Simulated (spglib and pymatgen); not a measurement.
Gd₂ReC₂: a form to analyse

```yaml
crystal:
  lattice:
    - [6.59973, 0.00000, 0.00000]
    - [0.00000, 5.19287, 0.00000]
    - [0.00000, 0.00000, 9.99020]
  atoms:
    - { symbol: Gd, position: [0.96887, 0.25000, 0.78483] }
    - { symbol: Gd, position: [0.03113, 0.75000, 0.21517] }
    - { symbol: Gd, position: [0.53113, 0.75000, 0.28483] }
    - { symbol: Gd, position: [0.46887, 0.25000, 0.71517] }
    - { symbol: Gd, position: [0.31681, 0.25000, 0.05419] }
    - { symbol: Gd, position: [0.68319, 0.75000, 0.94581] }
    - { symbol: Gd, position: [0.18319, 0.75000, 0.55419] }
    - { symbol: Gd, position: [0.81681, 0.25000, 0.44581] }
    - { symbol: Re, position: [0.77591, 0.25000, 0.13777] }
    - { symbol: Re, position: [0.22409, 0.75000, 0.86223] }
    - { symbol: Re, position: [0.72409, 0.75000, 0.63777] }
    - { symbol: Re, position: [0.27591, 0.25000, 0.36223] }
    - { symbol: C, position: [0.54200, 0.25000, 0.25891] }
    - { symbol: C, position: [0.45800, 0.75000, 0.74109] }
    - { symbol: C, position: [0.95800, 0.75000, 0.75891] }
    - { symbol: C, position: [0.04200, 0.25000, 0.24109] }
    - { symbol: C, position: [0.18242, 0.25000, 0.54371] }
    - { symbol: C, position: [0.81758, 0.75000, 0.45629] }
    - { symbol: C, position: [0.31758, 0.75000, 0.04371] }
    - { symbol: C, position: [0.68242, 0.25000, 0.95629] }
```

**Question.** Convert this structure to an XYZ file.

**Answer.** 
```xyz
20
Lattice="6.5997 0.0000 0.0000 0.0000 5.1929 0.0000 0.0000 0.0000 9.9902" Properties=species:S:1:pos:R:3 pbc="T T T"
Gd     6.3943     1.2982     7.8406
Gd     0.2054     3.8947     2.1496
Gd     3.5053     3.8947     2.8455
Gd     3.0944     1.2982     7.1447
Gd     2.0909     1.2982     0.5414
Gd     4.5089     3.8947     9.4488
Gd     1.2090     3.8947     5.5365
Gd     5.3907     1.2982     4.4537
Re     5.1208     1.2982     1.3763
Re     1.4789     3.8947     8.6139
Re     4.7788     3.8947     6.3714
Re     1.8209     1.2982     3.6188
C      3.5771     1.2982     2.5866
C      3.0227     3.8947     7.4036
C      6.3225     3.8947     7.5817
C      0.2772     1.2982     2.4085
C      1.2039     1.2982     5.4318
C      5.3958     3.8947     4.5584
C      2.0959     3.8947     0.4367
C      4.5038     1.2982     9.5535
```

Coordinates from mp-864979 of the Materials Project (computed, not measured). (spglib and pymatgen; tolerance 0.01 Å.)
